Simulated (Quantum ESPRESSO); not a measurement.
# A self-consistent single point of Hf2N (P1, 6 atoms in the cell) with Quantum ESPRESSO

Method: LDA (PZ), GBRV 1.5 ultrasoft (LDA) pseudopotentials (plane waves; Quantum ESPRESSO).

Input:

```fortran
&CONTROL
    calculation = 'scf',
    prefix = 'run',
    outdir = './tmp',
    pseudo_dir = './',
    tprnfor = .true.,
    tstress = .true.,
/
&SYSTEM
    ibrav = 0,
    nat = 6,
    ntyp = 2,
    ecutwfc = 40,
    ecutrho = 320,
    occupations = 'smearing',
    smearing = 'fd',
    degauss = 0.0073499,
/
&ELECTRONS
    conv_thr = 1e-10,
    mixing_beta = 0.4,
/
ATOMIC_SPECIES
Hf   178.4900  hf_lda_v1.uspp.F.UPF
N     14.0070  n_lda_v1.2.uspp.F.UPF
ATOMIC_POSITIONS {crystal}
Hf    0.2845110000    0.2749910000   -0.0114680000
Hf    0.7070820000    0.7377340000    0.0052700000
Hf    0.1815340000    0.7900570000    0.5294440000
Hf    0.8276940000    0.2315680000    0.4688080000
N     0.0002350000   -0.0264590000   -0.0123090000
N     0.4989440000    0.4921090000    0.5202550000
K_POINTS {automatic}
4 4 6  0 0 0
CELL_PARAMETERS {angstrom}
   5.3131200000     0.0000000000     0.0000000000
   0.0000000000     5.3131200000     0.0000000000
   0.0000000000     0.0000000000     3.2421000000
```

The program printed (abridged):

```
     G-vector sticks info
     --------------------
     sticks:   dense  smooth     PW     G-vecs:    dense   smooth      PW
     Sum        2561    1281    401                59731    21113    3605

     bravais-lattice index     =            0
     lattice parameter (alat)  =      10.0403  a.u.
     unit-cell volume          =     617.6213 (a.u.)^3
     number of atoms/cell      =            6
     number of atomic types    =            2
     number of electrons       =        58.00
     number of Kohn-Sham states=           35
     kinetic-energy cutoff     =      40.0000  Ry
     charge density cutoff     =     320.0000  Ry
     scf convergence threshold =      1.0E-10
     mixing beta               =       0.4000
     number of iterations used =            8  plain     mixing
     Exchange-correlation= SLA  PZ   NOGX NOGC
                           (   1   1   0   0   0   0   0)

     crystal axes: (cart. coord. in units of alat)
               a(1) = (   1.000000   0.000000   0.000000 )
               a(2) = (   0.000000   1.000000   0.000000 )
               a(3) = (   0.000000   0.000000   0.610206 )

     reciprocal axes: (cart. coord. in units 2 pi/alat)
               b(1) = (  1.000000  0.000000  0.000000 )
               b(2) = (  0.000000  1.000000  0.000000 )
               b(3) = (  0.000000  0.000000  1.638790 )

     ./hf_lda_v1.uspp.F.UPF
     Pseudo is Ultrasoft + core correction, Zval = 12.0
     Using radial grid of  921 points,  8 beta functions with:
     Q(r) pseudized with  6 coefficients,  rinner =    1.200   1.200   1.200
                                                       1.200   1.200   1.200
                                                       1.200

     ./n_lda_v1.2.uspp.F.UPF
     Pseudo is Ultrasoft + core correction, Zval =  5.0
     Using radial grid of  729 points,  4 beta functions with:
     Q(r) pseudized with  8 coefficients,  rinner =    0.900   0.900   0.900

     atomic species   valence    mass     pseudopotential
     Hf               12.00   178.49000     Hf( 1.00)
     N                 5.00    14.00700     N ( 1.00)

     No symmetry found

   Cartesian axes

     site n.     atom                  positions (alat units)
         1        Hf     tau(   1) = (   0.2845110   0.2749910  -0.0069978  )
         2        Hf     tau(   2) = (   0.7070820   0.7377340   0.0032158  )
         3        Hf     tau(   3) = (   0.1815340   0.7900570   0.3230701  )
         4        Hf     tau(   4) = (   0.8276940   0.2315680   0.2860697  )
         5        N      tau(   5) = (   0.0002350  -0.0264590  -0.0075110  )
         6        N      tau(   6) = (   0.4989440   0.4921090   0.3174629  )

     number of k points=    52  Fermi-Dirac smearing, width (Ry)=  0.0073
                       cart. coord. in units 2pi/alat
        k(    1) = (   0.0000000   0.0000000   0.0000000), wk =   0.0208333
        k(    2) = (   0.0000000   0.0000000   0.2731316), wk =   0.0416667
        k(    3) = (   0.0000000   0.0000000   0.5462632), wk =   0.0416667
   [... 49 lines left out ...]

     Dense  grid:    59731 G-vectors     FFT dimensions: (  60,  60,  36)

     Smooth grid:    21113 G-vectors     FFT dimensions: (  45,  45,  25)

     Initial potential from superposition of free atoms

     starting charge      50.0000, renormalised to      58.0000

     negative rho (up, down):  4.992E-01 0.000E+00

     Self-consistent Calculation

     iteration #  1     ecut=    40.00 Ry     beta= 0.40
     Davidson diagonalization with overlap
     ethr =  1.00E-02,  avg # of iterations =  2.0

     negative rho (up, down):  4.583E-01 0.000E+00

     total energy              =    -675.14674044 Ry
     estimated scf accuracy    <       6.77280607 Ry

     iteration #  2     ecut=    40.00 Ry     beta= 0.40
     Davidson diagonalization with overlap
     ethr =  1.00E-02,  avg # of iterations =  2.0

     negative rho (up, down):  4.445E-01 0.000E+00

     total energy              =    -674.93626453 Ry
     estimated scf accuracy    <       1.33472052 Ry

     iteration #  3     ecut=    40.00 Ry     beta= 0.40
     Davidson diagonalization with overlap
     ethr =  2.30E-03,  avg # of iterations =  2.0

     negative rho (up, down):  4.442E-01 0.000E+00

     total energy              =    -675.12532739 Ry
     estimated scf accuracy    <       0.18995311 Ry

   [... 11 blocks of this kind left out ...]

     iteration # 15     ecut=    40.00 Ry     beta= 0.40
     Davidson diagonalization with overlap
     ethr =  1.09E-12,  avg # of iterations =  4.3

     negative rho (up, down):  4.479E-01 0.000E+00

     total energy              =    -675.16479870 Ry
     estimated scf accuracy    <          1.1E-10 Ry

     iteration # 16     ecut=    40.00 Ry     beta= 0.40
     Davidson diagonalization with overlap
     ethr =  1.97E-13,  avg # of iterations =  2.0

     negative rho (up, down):  4.479E-01 0.000E+00

     End of self-consistent calculation

          k = 0.0000 0.0000 0.0000 (  2633 PWs)   bands (ev):

   -45.9014 -45.8302 -45.8132 -45.7128 -15.4226 -14.9764 -14.9328 -14.7680
   -14.6363 -14.4332 -14.3942 -14.3358 -14.2446 -14.2131 -14.1841 -14.1462
    -0.2139   1.8182   8.6898   9.1317  10.0593  10.8557  11.2101  11.4460
    12.6029  13.5035  15.6132  16.1867  16.2936  16.6506  16.9020  17.0886
    17.5410  17.9631  18.4705

          k = 0.0000 0.0000 0.2731 (  2641 PWs)   bands (ev):

   -45.8913 -45.8259 -45.8131 -45.7110 -15.3604 -14.9295 -14.8831 -14.7522
   -14.7040 -14.5311 -14.4567 -14.4237 -14.3390 -14.2644 -14.2074 -14.1758
    -0.0011   1.7966   9.1634   9.4638   9.5810  11.2691  11.3444  11.6405
    12.0780  14.0097  15.0913  15.4415  15.6355  15.8421  16.9124  17.9060
    18.0178  18.3440  18.8918

   [... 50 blocks of this kind left out ...]

     the Fermi energy is    15.6712 ev

!    total energy              =    -675.16479870 Ry
     estimated scf accuracy    <          1.2E-11 Ry
     smearing contrib. (-TS)   =      -0.00712300 Ry
     internal energy E=F+TS    =    -675.15767570 Ry

     The total energy is F=E-TS. E is the sum of the following terms:
     one-electron contribution =     -66.60047485 Ry
     hartree contribution      =      62.01261753 Ry
     xc contribution           =    -312.31249127 Ry
     ewald contribution        =    -358.25732712 Ry

     convergence has been achieved in  16 iterations

     negative rho (up, down):  4.479E-01 0.000E+00

     Forces acting on atoms (cartesian axes, Ry/au):

     atom    1 type  1   force =     0.09992996    0.03855462    0.01286755
     atom    2 type  1   force =    -0.12036698   -0.10047919    0.00071475
     atom    3 type  1   force =     0.07874815   -0.06809374   -0.06803919
     atom    4 type  1   force =    -0.08416695   -0.01311758    0.03554060
     atom    5 type  2   force =     0.02009535    0.11800144    0.04478832
     atom    6 type  2   force =     0.00576048    0.02513445   -0.02587203

     Total force =     0.279066     Total SCF correction =     0.000009

     negative rho (up, down):  4.479E-01 0.000E+00
          total   stress  (Ry/bohr**3)                   (kbar)     P=      -33.91
   0.00011422   0.00026236  -0.00014292           16.80       38.59      -21.02
   0.00026236  -0.00046740   0.00011584           38.59      -68.76       17.04
  -0.00014292   0.00011584  -0.00033845          -21.02       17.04      -49.79

   JOB DONE.
```

The run converged in 16 iterations.

The starting cell comes from a database of computed structures (which also holds hypothetical and non-ambient phases and stackings), without a prior relaxation at this level. Its atoms were displaced at random from the sites of space group no. 136. With a pressure of about -3 GPa the cell is away from its equilibrium volume at this level. Forces in this geometry exceed 1 eV/Å.

Cost on one core of a shared machine: roughly 4 min.
